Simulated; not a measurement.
# λ, α²F and ρ(T) of SrInNi in the AlB2 type, part 3 of 4

How good a conductor is SrInNi in the AlB2 type when only phonons scatter, and how much computing does the answer need?

DFT PBE, scalar-relativistic, plane waves, PAW; PAW set soft_1.

So far. Step 4 (Relaxing tightly for phonons): The largest force is now zero by symmetry and the largest stress component 0.0068 GPa, small enough for phonons. Step 5 (Lattice stability: q 2×2×2, k 4×4×4): Among the solved wavevectors the lowest mode, translations apart, is 34.4 cm⁻¹, so these are real on this k mesh. The relaxed cell has a = 4.481, c = 4.567 Å (conventional setting).

The structure was built from a prototype and need not be the compound's stable phase.

In doubt: the program doubts the meshes or the phonons of the coupling sums (steps 7, 8), which bears on λ, Tc and transport values.

## Step 6: Coupling and resistivity: q 2×2×2, k 4×4×4, scattering 8×8×8

The cheapest meshes give a first estimate and the cost of a run.

The input, input.yaml:

```yaml
crystal:
  lattice:
    - [4.4805628046, 0.0, 0.0]
    - [-2.2402814023, 3.880281212, 0.0]
    - [0.0, 0.0, 4.5665794609]
  atoms:
    - { symbol: Sr, position: [0.0, 0.0, 0.0] }
    - { symbol: In, position: [0.3333333333, 0.6666666667, 0.5] }
    - { symbol: Ni, position: [0.6666666667, 0.3333333333, 0.5] }
kpoints:
  mp_grid: { grid: [4, 4, 4] }
hamiltonian:
  xc: pbe
  pseudopotentials: { kind: paw, paw: { folder: soft_1 } }
scf:
  occupations: { method: methfessel_paxton, width: 0.2 }
output:
  eigenvalues: true
phonons:
  method: dfpt
  qmesh: [2, 2, 2]
  temperatures: { t_max: 1000, t_step: 50 }
  qpath:
    path:
      - [[0.0, 0.0, 0.0], [0.5, 0.0, 0.0], [0.33333333, 0.33333333, 0.0], [0.0, 0.0, 0.0], [0.0, 0.0, 0.5], [0.5, 0.0, 0.5], [0.33333333, 0.33333333, 0.5], [0.0, 0.0, 0.5]]
      - [[0.5, 0.0, 0.5], [0.5, 0.0, 0.0]]
      - [[0.33333333, 0.33333333, 0.5], [0.33333333, 0.33333333, 0.0]]
    npoints: 10
  electrical_resistivity:
    mesh: [8, 8, 8]
    temperatures: [20.0, 50.0, 77.0, 100.0, 150.0, 200.0, 300.0, 400.0, 600.0, 800.0]
  superconductivity: { mesh: [8, 8, 8], eliashberg_equations: false }
  electron_occupations: "off"
```

Command:

```console
dft run input.yaml --threads 4 --pin off --max-ram 12288MiB --backend cpu --events-out ev --progress --plain --runs-dir out
```

Numbers of over 12 decimals in the logs are rounded to 6 here.

The log of the run:

```text
[...]
Crystal: 3 atoms, lattice volume = 79.394 Å³
Basis set: ecut = 420 eV, 1545 PW (Γ), exchange–correlation on 60×60×64 points (8 copies of the dense FFT grid, shifted against one another)
Bands: 25, of which v1, the nominal top of the filled ones, is band 21 counted from 1 (20 counted from 0)
Symmetry: 12 space group operations
k-points: 12 of 64 (time reversal used)
[...]
SCF iter   1: F=—  HF=-14982.987668 eV  |F-HF|=—  |Δ(HF+E_count)|=         —  Δρ=5.12e-2  dr2=2.70e0  ethr=3.10e-3  ⟨swp⟩=7.1  Hψ=1525  notcnv=0
[...]
SCF iter  15: F=-14982.436653 eV  HF=-14982.436653 eV  |F-HF|=1.82e-12  |Δ(HF+E_count)|=  1.82e-12  S|Δr|=    0.00e0  Δρ=3.86e-8  dr2=2.08e-12  ethr=1.00e-12  ⟨swp⟩=7.2  Hψ=1423  notcnv=0
SCF 1 converged in 15 iterations: F = -14982.436653 eV  dr2 = 2.08e-12
[...]
SCF iter   1: F=—  HF=-14982.987668 eV  |F-HF|=—  |Δ(HF+E_count)|=         —  Δρ=5.12e-2  dr2=2.70e0  ethr=3.10e-3  ⟨swp⟩=7.1  Hψ=1525  notcnv=0
[...]
SCF iter  15: F=-14982.436653 eV  HF=-14982.436653 eV  |F-HF|=5.46e-12  |Δ(HF+E_count)|=  1.82e-12  S|Δr|=    0.00e0  Δρ=3.81e-8  dr2=2.07e-12  ethr=1.00e-12  ⟨swp⟩=2.0  Hψ=592  notcnv=0
SCF 2 converged in 15 iterations: F = -14982.436653 eV  dr2 = 2.07e-12
[...]
SCF converged after 15 iterations
[...]
Free energy (F): -14982.436653 eV
[...]
Internal energy: -14982.436922 eV  (E = F + TS)
E sigma→0 (E₀):  -14982.436720 eV
Entropy (-TS):   0.000269 eV (0.090 meV/atom)
Fermi energy:    9.014109 eV
[...]
--- Band table (eV; the first three rows and the last of 12) ---
  k-point 0: bands = [... 17 lower, 8.0699, 8.0699, 10.0243, 10.5955, 10.5955, 10.6944, 12.9675, 13.7423]
  k-point 1: bands = [... 17 lower, 8.0339, 8.0339, 8.4786, 11.0840, 11.0840, 12.2646, 12.7811, 12.7811]
  k-point 2: bands = [... 17 lower, 7.9888, 7.9888, 8.2798, 12.2690, 12.2690, 12.4196, 12.4196, 12.5374]
  k-point 11: bands = [... 17 lower, 7.9746, 8.0802, 8.2487, 8.9011, 8.9215, 9.9126, 13.7418, 14.2391]
[...]
ASR residual: 2.932e-5 → 0.000e0 eV/Å²; symmetrization residual: 6.043e-7 eV/Å²
  ASR residual per site (eV/Å²): 1.60e-5 3.47e-6 2.93e-5
  Γ frequencies (cm⁻¹): 0.00 0.00 0.00 79.95 100.08 100.08 124.12 183.96 183.96
--- Phonons (arbitrary-q DFPT): 4 irreducible q on the 2×2×2 mesh ---
[...]
interpolated dispersion: 93 rows × 9 modes
[...]
--- Electrical resistivity: potentials and phonons of a 2×2×2 supercell ---
  scattering by harmonic phonons alone, with no dipole-dipole term; scattering by other electrons, impurities, surfaces and spin disorder is left out, and so is spin–orbit coupling
  the resistivity is that of a variational response, whose dependence on the energy is improved iteratively
  at the Fermi level of each mesh (of a tensor a third of its trace):
           mesh   spin    states/(eV spin)  plasma energy (eV)         λ      λ_tr    ħω_log (meV)
          8×8×8                     1.1997              5.1402    0.4727    0.4990           7.872
          4×4×4                     1.1288              4.6423    0.3850    0.4242           8.285
  resistivity on the deck's mesh, µΩ·cm:
     T (K)       trace/3  mesh converged            xx            yy            zz    lowest order   relaxation time
     20.00     3.4354e-1              no     2.3662e-1     2.3662e-1     5.5737e-1       4.7480e-1         3.3330e-1
     50.00      2.9124e0              no      1.9187e0      1.9187e0      4.8997e0        3.0924e0          2.7108e0
     77.00      5.5028e0              no      3.6820e0      3.6819e0      9.1444e0        5.6727e0          5.1348e0
    100.00      7.6717e0              no      5.1777e0      5.1777e0      1.2660e1        7.8589e0          7.1721e0
    150.00      1.2315e1              no      8.3961e0      8.3961e0      2.0152e1        1.2599e1          1.1540e1
    200.00      1.6919e1              no      1.1591e1      1.1591e1      2.7573e1        1.7349e1          1.5879e1
    300.00      2.6032e1              no      1.7895e1      1.7895e1      4.2307e1        2.6806e1          2.4479e1
    400.00      3.4972e1              no      2.4014e1      2.4014e1      5.6888e1        3.6149e1          3.2917e1
    600.00      5.2516e1              no      3.5895e1      3.5895e1      8.5758e1        5.4569e1          4.9473e1
    800.00      6.9726e1              no      4.7423e1      4.7423e1      1.1433e2        7.2849e1          6.5702e1
  mean free path at 20 K (of a tensor a third of its trace): 493 nm by what each carries, 382 by the Fermi surface alone
  Hall coefficient in a weak field at 20 K (a third of the trace): 6.520e-11 m³/C (how far it moves between the two finest meshes is not known); by each state's relaxation time: 7.064e-11 m³/C; by a constant relaxation time: 4.073e-11 m³/C
[...]
the resistivity times a path that all electrons share, by the Fermi surface of the deck's mesh alone (a third of the trace): 1.213e-15 Ω·m²
  not converged in the mesh (λ; λ_tr; the resistivity at 20 K by 232.25 %; the resistivity at 50 K by 220.68 %; the resistivity at 77 K by 221.14 %; the resistivity at 100 K by 222.69 %; the resistivity at 150 K by 227.60 %; the resistivity at 200 K by 228.32 %; the resistivity at 300 K by 216.83 %; the resistivity at 400 K by 195.72 %; the resistivity at 600 K by 156.74 %; the resistivity at 800 K by 130.96 %): betw [...]
  vibrations of 8 cells: unjudged by the run; compare a larger repeat
  the changes of the potential over all sites missed a rigid shift's by 0.00 % (the site terms' by 0.02 %)
  between the force constants' wavevectors the phonons are obtained by Fourier interpolation alone: phonons.electron_occupations is off
--- Superconductivity: potentials and phonons of a 2×2×2 supercell ---
  pairing by harmonic phonons, in the closed forms alone; spin fluctuations are left out, and so is spin–orbit coupling
           mesh         λ    ħω_log (meV)  μ* declared at (meV)
          8×8×8    0.4727           7.872               10.118
          4×4×4    0.3850           8.285               10.479
  λ by the species' shares of the modes' patterns: Sr 0.1201, In 0.1597, Ni 0.1929
  transition temperature on the deck's mesh (K), isotropic and anisotropic, restricted to the Fermi surface (FSR) and over the full bandwidth (FBW), and the last with the density of states resolved in a narrower window:
        μ*   McMillan   Allen–Dynes      iso. FSR      iso. FBW    aniso. FSR    aniso. FBW  narrow window
      0.08      1.203         1.232             -             -             -             -              -
      0.10      0.880         0.899             -             -             -             -              -
      0.12      0.612         0.624             -             -             -             -              -
      0.13      0.499         0.508             -             -             -             -              -
      0.14      0.399         0.406             -             -             -             -              -
      0.16      0.240         0.244             -             -             -             -              -
      0.20      0.060         0.060             -             -             -             -              -
  not judged without the Eliashberg equations: between neighbouring meshes, the two finest first, λ moves by 18.56 %
  vibrations of 8 cells: unjudged by the run; compare a larger repeat
[...]
```

The job ended after 2.4 min (4 threads of AMD EPYC 7571, shared host; peak memory 0.92 GiB).

This step gave:

* resistivity at 300 K: 26.03 μΩ cm, mean of the axes
* coupling constant λ: 0.4727
* density of states at the Fermi level: 1.2 states/eV a spin and cell
* log mean phonon energy ħω_log: 7.872 meV
* transport coupling constant λ_tr: 0.4659, 0.4659, 0.5652 (xx, yy, zz)
* Drude plasma energy: 5.618, 5.618, 4.018 eV (xx, yy, zz)
* resistivity times mean free path: 10.12, 10.12, 16.16 × 10⁻¹⁶ Ω m² (xx, yy, zz)
* second-moment phonon energy ħω₂: 10.12 meV

The Eliashberg function α²F has structure finer than the step of the table below, so its rows give means over 1 meV, whole bins alone (the curve runs from 0.091 to 23.3 meV). Peaks (meV: height): α²F 6.7: 0.497, 8.0: 0.367, 10.2: 0.19, 12.4: 0.191, 14.7: 0.199, 23.0: 0.447; α²F tr 4.8: 0.224, 6.7: 0.408, 8.0: 0.381, 10.2: 0.251, 12.4: 0.189, 14.7: 0.222, 23.0: 0.503.

The Eliashberg function α²F by phonon energy; means over each step:

| phonon energy (meV) | α²F | α²F tr |
| --- | --- | --- |
| 1 | 1.8e-4 | 4.7e-5 |
| 2 | 0.00267 | 0.00106 |
| 3 | 0.0128 | 0.00805 |
| 4 | 0.0598 | 0.0644 |
| 5 | 0.166 | 0.190 |
| 6 | 0.169 | 0.158 |
| 7 | 0.267 | 0.266 |
| 8 | 0.275 | 0.297 |
| 9 | 0.0870 | 0.0987 |
| 10 | 0.148 | 0.182 |
| 11 | 0.0675 | 0.0763 |
| 12 | 0.0977 | 0.105 |
| 13 | 0.0998 | 0.105 |
| 14 | 0.0885 | 0.0949 |
| 15 | 0.132 | 0.144 |
| 16 | 0.0366 | 0.0411 |
| 17 | 0 | 0 |
| 18 | 0 | 0 |
| 19 | 1.8e-4 | 2.0e-4 |
| 20 | 0.0493 | 0.0538 |
| 21 | 0.0841 | 0.0913 |
| 22 | 0.0711 | 0.0612 |

By its own test the run is not converged in the mesh. λ = 0.473 and 26.0 μΩ cm at 300 K. The run's own test puts 217 % between its two finest meshes on the component of the resistivity at 300 K that moves most, so it is not converged. By the run's own test λ moves by 19 % between its two finest scattering meshes.

## Step 7: Coupling and resistivity: q 3×3×2, k 6×6×6, scattering 8×8×8

The next rung changes the q mesh, which sets the reach of the force constants and couplings; the k mesh of the density and its response; the phonon self-energy between the q points, now taken in.

input.yaml: that of step 6 with these lines changed.

```diff
@@ -10,3 +10,3 @@
 kpoints:
-  mp_grid: { grid: [4, 4, 4] }
+  mp_grid: { grid: [6, 6, 6] }
 hamiltonian:
@@ -20,3 +20,3 @@
   method: dfpt
-  qmesh: [2, 2, 2]
+  qmesh: [3, 3, 2]
   temperatures: { t_max: 1000, t_step: 50 }
@@ -31,3 +31,2 @@
     temperatures: [20.0, 50.0, 77.0, 100.0, 150.0, 200.0, 300.0, 400.0, 600.0, 800.0]
-  superconductivity: { mesh: [8, 8, 8], eliashberg_equations: false }
-  electron_occupations: "off"
+  superconductivity: { mesh: [8, 8, 8] }
```

The log of the run:

```text
[...]
Crystal: 3 atoms, lattice volume = 79.394 Å³
Basis set: ecut = 420 eV, 1545 PW (Γ), exchange–correlation on 60×60×64 points (8 copies of the dense FFT grid, shifted against one another)
Bands: 25, of which v1, the nominal top of the filled ones, is band 21 counted from 1 (20 counted from 0)
Symmetry: 12 space group operations
k-points: 28 of 216 (time reversal used)
[...]
gaps at the Fermi level over the full bandwidth under μ* = 0.1, 0.252 K: 0.013 to 0.214 meV
[...]
not converged in the mesh (λ, the transition temperature): between neighbouring meshes, the two finest first, λ moves by 23.47 % and the anisotropic transition temperature over the full bandwidth at μ* = 0.13 by 65.67 %; converged means that the two finest part by at most 2.00 % and 5.00 %
  vibrations of 18 cells: unjudged by the run; compare a larger repeat
[...]
[key lines of the parts left out:]
SCF converged after 14 iterations
Free energy (F): -14982.438200 eV
Fermi energy:    9.016367 eV
```

Wall time 9.4 min (4 threads); peak memory 1.6 GiB; 36 min of CPU time.

Numbers from this step:

| Quantity | Value |
| --- | --- |
| zero point energy | 0.05662 eV/cell |
| share of imaginary modes in the plain interpolation between solved wavevectors | 7.00e-4 |
| highest frequency, solved or plainly interpolated | 191.9 cm⁻¹ |
| resistivity at 300 K | 28.45 μΩ cm, mean of the axes |
| coupling constant λ | 0.5183 |
| density of states at the Fermi level | 1.223 states/eV a spin and cell |
| log mean phonon energy ħω_log | 6.869 meV |
| transport coupling constant λ_tr | 0.5148, 0.5148, 0.6024 (xx, yy, zz) |
| Drude plasma energy | 5.549, 5.549, 4.06 eV (xx, yy, zz) |
| resistivity times mean free path | 10.37, 10.37, 15.41 × 10⁻¹⁶ Ω m² (xx, yy, zz) |
| second-moment phonon energy ħω₂ | 9.736 meV |

The program warns of modes at or below zero frequency in the interpolation and leaves them out of its thermodynamic sums. By its own test the run is not converged in the mesh. λ = 0.518 and 28.4 μΩ cm at 300 K, against 0.473 and 26.0 in the run with q 2×2×2, k 4×4×4, scattering 8×8×8 (+9.6 % and +9.3 %). The run's own test puts 200 % between its two finest meshes on the component of the resistivity at 300 K that moves most, more than that change; on the next coarser mesh the mean ρ changes by +0.7 % between the two runs, against +9.3 % on the finest. By the run's own test λ moves by 23 % between its two finest scattering meshes.

## Step 8: Resistivity: scattering mesh 12×12×12

The next rung changes the scattering mesh, which samples the Fermi surface.

input.yaml: that of step 7 with these lines changed.

```diff
@@ -29,4 +29,4 @@
   electrical_resistivity:
-    mesh: [8, 8, 8]
+    mesh: [12, 12, 12]
     temperatures: [20.0, 50.0, 77.0, 100.0, 150.0, 200.0, 300.0, 400.0, 600.0, 800.0]
-  superconductivity: { mesh: [8, 8, 8] }
+  superconductivity: { mesh: [12, 12, 12] }
```

The log of the run:

```text
[...]
Crystal: 3 atoms, lattice volume = 79.394 Å³
Basis set: ecut = 420 eV, 1545 PW (Γ), exchange–correlation on 60×60×64 points (8 copies of the dense FFT grid, shifted against one another)
Bands: 25, of which v1, the nominal top of the filled ones, is band 21 counted from 1 (20 counted from 0)
Symmetry: 12 space group operations
k-points: 28 of 216 (time reversal used)
[...]
0.14      0.480         0.490         0.373         0.376         0.415         0.418          0.417
      0.16      0.314         0.320         0.236         0.240         0.275         0.279          0.277
      0.20      0.102         0.104    none_found    none_found         0.104         0.109          0.108
  none_found: no transition down to 0.1 K
[...]
vibrations of 18 cells: unjudged by the run; compare a larger repeat
[...]
[key lines of the parts left out:]
SCF converged after 14 iterations
Free energy (F): -14982.438200 eV
Fermi energy:    9.016367 eV
```

It took 20 min on 4 threads; peak memory 4.7 GiB.

This step gave:

```
resistivity at 300 K                 : 30.18 μΩ cm, mean of the axes
coupling constant λ                  : 0.5095
density of states at the Fermi level : 1.189 states/eV a spin and cell
log mean phonon energy ħω_log        : 6.189 meV
transport coupling constant λ_tr     : 0.508, 0.508, 0.5326 (xx, yy, zz)
Drude plasma energy                  : 5.15, 5.15, 3.789 eV (xx, yy, zz)
resistivity times mean free path     : 11.49, 11.49, 16.75 × 10⁻¹⁶ Ω m² (xx, yy, zz)
second-moment phonon energy ħω₂      : 9.6 meV
```

[end of part 3 of 4]

[Logs are printed without paths, hosts, clocks, repeated set-up lines and the standing remarks that a program may print on its own settings, such as how far it seeks lower states.]

[Hosts, paths, dates, database ids (printed as entryN), source tags and the programs' standing remarks are cut or masked in the printed files.]
